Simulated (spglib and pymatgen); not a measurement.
# Y2S3 in P2₁/m

Space group P2₁/m (No. 11); a = 10.205 Å, b = 4.034 Å, c = 17.631 Å, α = 90.00°, β = 98.66°, γ = 90.00°

```tsv
atom	site	symmetry	x	y	z
Y	2e	m	0.1888	0.7500	0.0205
Y	2e	m	0.1243	0.7500	0.4302
Y	2e	m	0.1703	0.2500	0.2187
Y	2e	m	0.8127	0.2500	0.2794
Y	2e	m	0.5134	0.2500	0.6012
Y	2e	m	0.5489	0.7500	0.1147
S	2e	m	0.0516	0.7500	0.5753
S	2e	m	0.7307	0.2500	0.1270
S	2e	m	0.3844	0.2500	0.0330
S	2e	m	0.3616	0.2500	0.7178
S	2e	m	0.0072	0.7500	0.2681
S	2e	m	0.2894	0.2500	0.3690
S	2e	m	0.0492	0.2500	0.0757
S	2e	m	0.3189	0.7500	0.1821
S	2e	m	0.6321	0.2500	0.4686
```

Task: Expand the sites to the full conventional cell.

Result: 30 atoms, in fractional coordinates:

```tsv
atom	x	y	z
Y	0.1888	0.7500	0.0205
Y	0.8112	0.2500	0.9795
Y	0.1243	0.7500	0.4302
Y	0.8757	0.2500	0.5698
Y	0.1703	0.2500	0.2187
Y	0.8297	0.7500	0.7813
Y	0.1873	0.7500	0.7206
Y	0.8127	0.2500	0.2794
Y	0.4866	0.7500	0.3988
Y	0.5134	0.2500	0.6012
Y	0.4511	0.2500	0.8853
Y	0.5489	0.7500	0.1147
S	0.0516	0.7500	0.5753
S	0.9484	0.2500	0.4247
S	0.2693	0.7500	0.8730
S	0.7307	0.2500	0.1270
S	0.3844	0.2500	0.0330
S	0.6156	0.7500	0.9670
S	0.3616	0.2500	0.7178
S	0.6384	0.7500	0.2822
S	0.0072	0.7500	0.2681
S	0.9928	0.2500	0.7319
S	0.2894	0.2500	0.3690
S	0.7106	0.7500	0.6310
S	0.0492	0.2500	0.0757
S	0.9508	0.7500	0.9243
S	0.3189	0.7500	0.1821
S	0.6811	0.2500	0.8179
S	0.3679	0.7500	0.5314
S	0.6321	0.2500	0.4686
```

Structure: Materials Project mp-541289, relaxed with DFT. (spglib and pymatgen; tolerance 0.01 Å.)
